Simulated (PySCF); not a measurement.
Gas-phase reaction: 2 SiH2 + 3 C2H5OH = Si(CH3)4 + CH3Si(OH)3 + CH4

Method: PySCF energies plus ideal-gas RRHO corrections (1 bar). S°(298 K) at PBE0/def2-TZVP differs from the NASA 1993 table for C2H5OH (-11 J/mol/K); whether the harmonic model or the table's entry is off was not settled. † marks an energy on the PBE0/def2-TZVP geometry and frequencies; other levels use their own. MP2 freezes the core. All species are closed-shell singlets. No R ln 2 is added for the mirror-image form of C2H5OH, CH3Si(OH)3. CH3Si(OH)3: computed as isolated molecules; such fragments, hydroxides, amides, oligomers or adducts are transient or little studied in the gas. MP2 isn't extrapolated to the basis-set limit; its ΔH°(298 K) is -1110.5 kJ in def2-SVP and -1225.5 kJ in def2-TZVPP. The harmonic model lacks anharmonicity and excited electronic states, which grow with temperature; levels with a mode under 35 cm⁻¹ are left out. Internal rotation in C2H5OH, Si(CH3)4, CH3Si(OH)3 is treated as a harmonic vibration of one conformer, which makes the entropy rough.

| level | ΔE electronic, kJ | ΔH°(298 K), kJ | ΔS°(298 K), J/K | ΔG°(800 K), kJ |
|---|---|---|---|---|
| MP2/def2-SVP† | -1131 | -1110 | -328 | -861 |
| PBE/def2-SVP | -1067 | -1046 | -316 | -806 |
| PBE/def2-TZVP† | -1138 | -1118 | -328 | -868 |
| PBE0/def2-SVP† | -1097 | -1077 | -328 | -827 |
| PBE0/def2-TZVP | -1173 | -1152 | -328 | -903 |
| LDA/def2-TZVP† | -1217 | -1196 | -328 | -947 |
ΔH° is lowest at LDA/def2-TZVP† and highest at PBE/def2-SVP. No reference value is set beside these.
